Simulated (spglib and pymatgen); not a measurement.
**SrMn3(PO4)3: a form to analyse**

Space group Imma (No. 74); a = 10.440 Å, b = 14.068 Å, c = 6.708 Å, α = β = γ = 90.00°

| atom | site | symmetry | x | y | z |
|---|---|---|---|---|---|
| Sr | 4e | mm2 | 0.0000 | 0.7500 | 0.1070 |
| Mn | 8g | .2. | 0.2500 | 0.1320 | 0.2500 |
| Mn | 4b | 2/m.. | 0.0000 | 0.0000 | 0.5000 |
| P | 4e | mm2 | 0.0000 | 0.2500 | 0.4070 |
| P | 8g | .2. | 0.2500 | 0.5735 | 0.2500 |
| O | 8h | m.. | 0.0000 | 0.1607 | 0.5391 |
| O | 8i | .m. | 0.1173 | 0.2500 | 0.2604 |
| O | 16j | 1 | 0.2049 | 0.6338 | 0.0731 |
| O | 16j | 1 | 0.1392 | 0.0004 | 0.3015 |

Primitive lattice vectors (Å):
```
-5.2201   7.0339   3.3541
 5.2201  -7.0339   3.3541
 5.2201   7.0339  -3.3541
```

Q: Give the reciprocal lattice vectors (with 2π) and the volume of the Brillouin zone.

A: rows in 1/Å:
```
0.0000  0.4466  0.9366
0.6018  0.0000  0.9366
0.6018  0.4466  0.0000
```

Zone volume 0.5035 Å⁻³.

Q: Reduce the Γ-centred 8×8×8 Monkhorst–Pack mesh by symmetry and time reversal: how many points are left?

A: 95 of 512.

The structure is the DFT-relaxed one (GGA, GGA+U or r2SCAN) of Materials Project entry mp-1201132. (spglib and pymatgen; tolerance 0.01 Å.)
